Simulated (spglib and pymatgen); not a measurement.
This cell was written in a non-standard basis with a shifted origin.

```
CELL_PARAMETERS angstrom
      4.49452   -12.31080     0.00000
      1.93505    12.31080     6.43553
      1.93505     0.00000     6.43553
ATOMIC_POSITIONS crystal
  Eu 0.14038 0.53870 0.13061
  Eu 0.87398 0.14450 0.13801
  Eu 0.64038 0.41090 0.75841
  Eu 0.37398 0.27230 0.51021
  H  0.23988 0.91620 0.03031
  H  0.73988 0.23240 0.21411
  H  0.27448 0.45080 0.05451
  H  0.77448 0.76700 0.23831
  O  0.92338 0.00460 0.28791
  O  0.09098 0.67860 0.98071
  O  0.74638 0.48480 0.27911
  O  0.86648 0.53560 0.87751
  O  0.26798 0.19840 0.98951
  O  0.75518 0.15840 0.86881
  O  0.25918 0.52480 0.39981
  O  0.76798 0.00640 0.68151
  O  0.69788 0.11970 0.39451
  O  0.81648 0.73830 0.19931
  O  0.14788 0.14760 0.39111
  O  0.24638 0.67680 0.58711
  O  0.42338 0.51100 0.28151
  O  0.25518 0.02080 0.50641
  O  0.64788 0.81700 0.22171
  O  0.19788 0.94490 0.06931
  O  0.75918 0.66240 0.76221
  O  0.31648 0.56350 0.87411
  O  0.59098 0.17220 0.98711
  O  0.36648 0.86620 0.04691
  S  0.98558 0.67470 0.91421
  S  0.52878 0.71790 0.14501
  S  0.02878 0.00850 0.35441
  S  0.48558 0.96530 0.12361
```

Q: What is the symmetry of this crystal? Give space group, standard cell and sites.

A: Monoclinic, point group 2/m, Pearson symbol mP32; the primitive cell holds 32 atoms. Sites, in one of the equivalent choices of origin:

Space group P2₁/c (No. 14); a = 4.495 Å, b = 12.311 Å, c = 6.926 Å, α = 90.00°, β = 111.69°, γ = 90.00°

| atom | site | symmetry | x | y | z |
|---|---|---|---|---|---|
| Eu | 4e | 1 | 0.1734 | 0.5639 | 0.3066 |
| H | 4e | 1 | 0.2033 | 0.3419 | 0.4706 |
| S | 4e | 1 | 0.5914 | 0.3547 | 0.1130 |
| O | 4e | 1 | 0.7993 | 0.4312 | 0.0513 |
| O | 4e | 1 | 0.5272 | 0.4040 | 0.2880 |
| O | 4e | 1 | 0.7672 | 0.2532 | 0.1834 |
| O | 4e | 1 | 0.2290 | 0.0874 | 0.0383 |
| O | 4e | 1 | 0.2965 | 0.1653 | 0.4372 |

The structure is the DFT-relaxed one (GGA, GGA+U or r2SCAN) of Materials Project entry mp-560128. (spglib and pymatgen; tolerance 0.01 Å.)
